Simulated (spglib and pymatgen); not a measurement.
NdFeCoSi2: tetragonal, a = 3.9854 Å, b = 3.9854 Å, c = 9.8101 Å, α = 90.00°, β = 90.00°, γ = 90.00°.

Q: Give the spacings of the planes (-1 2 1) and (-2 3 3) and the angle between them.

A: d(-1 2 1) = 1.754 Å, d(-2 3 3) = 1.047 Å, angle between normals 10.8°; both lie in the zone [311].

Q: Compute d for (3 1 -1) and (-1 3 0) and their interplanar angle.

A: d(3 1 -1) = 1.250 Å, d(-1 3 0) = 1.260 Å, angle between normals 90.0°; both lie in the zone [3 1 10].

Q: Compute d for (210) and (013) and their interplanar angle.

A: d(210) = 1.782 Å, d(013) = 2.528 Å, angle between normals 73.5°; both lie in the zone [3 -6 2].

Structure: Materials Project mp-1220157, relaxed with DFT. Analysis: spglib and pymatgen, 0.01 Å.
